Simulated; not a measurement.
DFT, PBE, plane waves, the program's default PAW files: FeCo (from the phase in space group 65, mp-1225016), 2 atoms, spin-polarised from a ferromagnetic start (4 μB on Fe, 3 μB on Co). Basis and mesh were picked for this test and aren't claimed converged.

```json
{
  "cell": "2.46, 2.46, 3.99 Å; 90, 90, 109.6°",
  "task": "single point",
  "k mesh": "14×14×8",
  "hamiltonian.xc": "pbe",
  "kind_of_files": "paw",
  "scf.occupations.method": "fermi_dirac",
  "scf.occupations.width": "0.1 eV",
  "output.forces": "true",
  "magnetization.spin_polarized": "true",
  "binding of workers (--pin)": "off",
  "k-point pools (--kpoint-pools)": "1",
  "memory maximum (--max-ram)": "8GiB",
  "accuracy": "medium (default)",
  "basis.precision": "auto (default)",
  "basis.xc_grid": "2 (default)",
  "scf.eigensolver.kind": "auto (default)",
  "scf.convergence.dr2_threshold": "1e-07 (default)",
  "scf.lower_state_search": "light (default)",
  "k-points after symmetry (for each spin)": "285",
  "bands_at_the_start": "24",
  "electrons": "33",
  "plane waves at Γ": "439",
  "cutoff (eV)": "420",
  "FFT grid": "18×18×27",
  "symmetry_operations": "8"
}
```

Settings of this run: scf.mixing.algorithm = anderson, scf.mixing.preconditioner = auto, scf.mixing.ndim = 1, scf.algorithm = auto; 4 threads.

```
iteration  dr2 (eV)     Hψ
---------  --------  -----
1            2.26e0  49524
2           2.41e-1  25950
3           4.95e-1  16004
4            1.80e0  28479
5           2.88e-1  32485
6           1.04e-1  22924
7           5.52e-2  16926
8           3.23e-2  14280
9           1.91e-2  14136
10          1.12e-2  14160
11          6.41e-3  13888
12          3.60e-3  13832
13          2.05e-3  13784
14          1.12e-3  13952
…                 …      …
20          5.01e-5  13704
21          2.98e-5  13696
22          1.97e-5  13688
23          1.26e-5  13720
24          8.43e-6  13688
25          4.84e-6  13688
26          2.86e-6  13680
27          1.65e-6  13680
…                 …      …
32          1.11e-7  13680
33          6.81e-8  13680
34          4.42e-8  13680
35          2.93e-8  13680
36          1.98e-8  13680
37          1.34e-8  13680
38          1.19e-7  13680
39          7.03e-8  29907
```

It converged after 39 SCF iterations (all cycles of the run, searches included).

### Question
Which change of one setting makes this cycle converge in far fewer steps?

### Answer
This is not unique; one that fits is scf.mixing.ndim = 16 (15 SCF iterations (all cycles of the run, searches included)) or scf.mixing.ndim = not set (16 SCF iterations (all cycles of the run, searches included)), all else kept. The other changes of this size gave: scf.mixing.ndim = 4 (25). With more settings changed, the fewest of all runs of this system: scf.mixing.algorithm = auto (default), scf.mixing.preconditioner = none, scf.mixing.ndim = not set (11). The first change moves the result by: energy under 0.001 meV/atom, magnetization under 0.001 μB/atom, absolute magnetization under 0.001 μB/atom. Counts are of single runs.

Keys are those of the program.
